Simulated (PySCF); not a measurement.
Gas-phase reaction: 2 C2H5F + C2H2 (acetylene) → CH2F2 + 5 CH2

Computed with PySCF (xtb for GFN2) and rigid-rotor harmonic-oscillator thermochemistry at 1 bar. † marks an energy on the PBE0/def2-TZVP geometry and frequencies; other levels use their own. MP2 freezes the core. Open shells (unrestricted): CH2 (multiplicity 3); the rest are closed-shell singlets. GFN2 has no spin-polarisation term. MP2 isn't extrapolated to the basis-set limit.

MP2/def2-TZVPP† gives ΔH°(298 K) = 1820 kJ.

What do PBE/def2-TZVP†, GFN2-xTB, BLYP/def2-TZVP† give?

PBE/def2-TZVP†: 1814 kJ; GFN2-xTB: 2582 kJ; BLYP/def2-TZVP†: 1781 kJ. For scale, ΔH°(298 K) is 1820 kJ at this level, 1824 kJ at ωB97M-V/def2-TZVP†, and runs from 1130 to 2582 kJ over the 20 levels computed.
